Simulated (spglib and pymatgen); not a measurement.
MnVAs₂: a form to analyse

Space group Pmc2₁ (No. 26); a = 3.417 Å, b = 6.210 Å, c = 5.736 Å, α = β = γ = 90.00°

```tsv
atom	site	symmetry	x	y	z
Mn	2b	m..	0.5000	0.0620	0.4959
V	2a	m..	0.0000	0.5547	0.0041
As	2b	m..	0.5000	0.6752	0.3029
As	2a	m..	0.0000	0.1683	0.1970
```

**Question.** List the spots of the zero-order Laue zone for the beam along [101].

**Answer.** one of each Friedel pair, out to 0.81 1/Å (kinematic intensities, thin crystal, no double diffraction; above 0.5 % of the strongest):

```csv
hkl,g (1/Å),d (Å),I (%)
020,0.322,3.105,2.6
1 1 -1,0.377,2.654,100
1 -1 -1,0.377,2.654,100
1 2 -1,0.469,2.133,74
1 -2 -1,0.469,2.133,74
1 3 -1,0.591,1.692,1.0
1 -3 -1,0.591,1.692,1.0
040,0.644,1.552,4.5
2 1 -2,0.700,1.428,2.7
2 -1 -2,0.700,1.428,2.7
1 4 -1,0.729,1.372,13
1 -4 -1,0.729,1.372,13
2 2 -2,0.754,1.327,44
2 -2 -2,0.754,1.327,44
050,0.805,1.242,1.1
```

Structure: Materials Project mp-1221559, relaxed with DFT. By spglib and pymatgen, symprec 0.01 Å.
